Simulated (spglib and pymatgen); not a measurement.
```cif
data_Br4F16Na4
_chemical_formula_sum 'Na4 Br4 F16'
_space_group_name_H-M_alt 'I4/mcm'
_space_group_IT_number 140
_space_group_name_Hall '-I 4 2c'
_cell_length_a 5.68600
_cell_length_b 5.68600
_cell_length_c 10.32251
_cell_angle_alpha 90.000
_cell_angle_beta 90.000
_cell_angle_gamma 90.000
loop_
_atom_site_label
_atom_site_type_symbol
_atom_site_symmetry_multiplicity
_atom_site_Wyckoff_symbol
_atom_site_fract_x
_atom_site_fract_y
_atom_site_fract_z
_atom_site_occupancy
Na1 Na 4 a 0.00000 0.00000 0.25000 1
Br1 Br 4 d 0.00000 0.50000 0.00000 1
F1 F 16 l 0.33323 0.16677 0.13303 1
```

Problem. Describe the stacking of atomic layers parallel to (100) and the surface mesh of an ideal cut.

Solution. Surface mesh 5.686 Å × 10.323 Å, angle 90.0°, area 58.69 Å². The stacking repeats (up to a lateral shift) every 2.843 Å. Layers (atoms within 0.1 Å grouped), per mesh:

```tsv
layer	height (Å)	atoms	gap to next (Å)
1	0.00	Br2 Na2	0.95
2	0.95	F4	0.95
3	1.89	F4	0.95
```

Coordinates from mp-1210052 of the Materials Project (computed, not measured). Analysis: spglib and pymatgen, 0.01 Å.
